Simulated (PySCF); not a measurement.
Method: PySCF with PBE-D3(BJ)/def2-TZVP // B3LYP-D3(BJ)/def2-TZVP. All species are isolated molecules in the gas phase. One relaxed conformer stands for a flexible species; it need not be the lowest. Excitations are Tamm–Dancoff values on a coarser integration grid. The basis has no diffuse functions, so Rydberg states are missing or too high.

Reference species (SMILES): `CC1(C)C=C1` (neutral, multiplicity 1).

| Quantity | Result |
|---|---|
| LUMO | -0.92 eV |
| S1–T1 gap (TDA) | 1.42 eV |
| T1 excitation (TDA) | 4.21 eV |
| S1 oscillator strength | 0.004 |

Changed species: `CCC1=CC1` (C–C–C–C torsion 0°).

### Question
Give the shifts of the LUMO, S1–T1 gap (TDA), T1 excitation (TDA) and S1 oscillator strength.

### Answer
the LUMO goes up by 0.43 eV, to -0.49 eV; the S1–T1 gap (TDA) rises by 0.54 eV, to 1.96 eV; the T1 excitation (TDA) goes up by 0.08 eV, to 4.29 eV; the S1 oscillator strength hardly moves.
